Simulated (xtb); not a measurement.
xtb input:

```bash
xtb mol.xyz --gfn 2 --ohess tight --chrg -1 --uhf 0
```
mol.xyz:
```
5

C     -1.29810317     0.12310094    -0.01973380
Si     0.47143533     0.23036198    -0.00487980
H     -1.83460271    -0.78539211    -0.03794032
H      1.32805793    -0.96425219     0.09027975
H      1.28511394     1.46967911     0.02085920
```

### Question
Predict the final energy.

### Answer
-5.42837 Eh (GFN2-xTB).

It need not be the lowest isomer of its formula. Whether it binds its extra electron was not tested at this geometry.
